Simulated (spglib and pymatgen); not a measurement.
**Cs$_{2}$KMoCl$_{6}$ structure problem**

```yaml
crystal:
  lattice:
    - [0.00000, 5.49703, 5.49703]
    - [5.49703, 0.00000, 5.49703]
    - [5.49703, 5.49703, 0.00000]
  atoms:
    - { symbol: K, position: [0.50000, 0.50000, 0.50000] }
    - { symbol: Cs, position: [0.75000, 0.75000, 0.75000] }
    - { symbol: Cs, position: [0.25000, 0.25000, 0.25000] }
    - { symbol: Mo, position: [0.00000, 0.00000, 0.00000] }
    - { symbol: Cl, position: [0.77565, 0.22435, 0.22435] }
    - { symbol: Cl, position: [0.22435, 0.77565, 0.77565] }
    - { symbol: Cl, position: [0.22435, 0.77565, 0.22435] }
    - { symbol: Cl, position: [0.77565, 0.22435, 0.77565] }
    - { symbol: Cl, position: [0.22435, 0.22435, 0.77565] }
    - { symbol: Cl, position: [0.77565, 0.77565, 0.22435] }
```

**Question.** What is the symmetry of this crystal? Give space group, standard cell and sites.

**Answer.** Cubic, point group m-3m, Pearson symbol cF40; the primitive cell holds 10 atoms. Sites, in one of the equivalent choices of origin:

Space group Fm-3m (No. 225); a = 10.9941 Å, b = 10.9941 Å, c = 10.9941 Å, α = 90.00°, β = 90.00°, γ = 90.00°

| atom | site | symmetry | x | y | z |
|---|---|---|---|---|---|
| K | 4b | m-3m | 0.5000 | 0.5000 | 0.5000 |
| Cs | 8c | -43m | 0.2500 | 0.2500 | 0.2500 |
| Mo | 4a | m-3m | 0.0000 | 0.0000 | 0.0000 |
| Cl | 24e | 4m.m | 0.0000 | 0.0000 | 0.2244 |

Coordinates from mp-1111876 of the Materials Project (computed, not measured). By spglib and pymatgen, symprec 0.01 Å.
